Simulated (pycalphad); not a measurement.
All values are pycalphad results on the COST 507 light-alloy database (1999) (1 atm), not direct measurements. The data set is of 1999 and partly superseded. Amounts are mole fractions of atoms.

Task: Give the equilibrium state of Cu-5.806Mg (wt.%) at 527 °C.

Result: fcc, fraction 0.666, with 1.9 Mg wt.%; LAVES_C15, fraction 0.334, with 15.3 Mg wt.%.

Task: Give the equilibrium state of Cu-5.806Mg (wt.%) at 752 °C.

Result: liquid, fraction 0.579, with 8.5 Mg wt.%; fcc, fraction 0.421, with 2.4 Mg wt.%.

Database names, with the compositions (at.%) that they take in these runs: LAVES_C15: Cu 67-69 Mg 31-33.
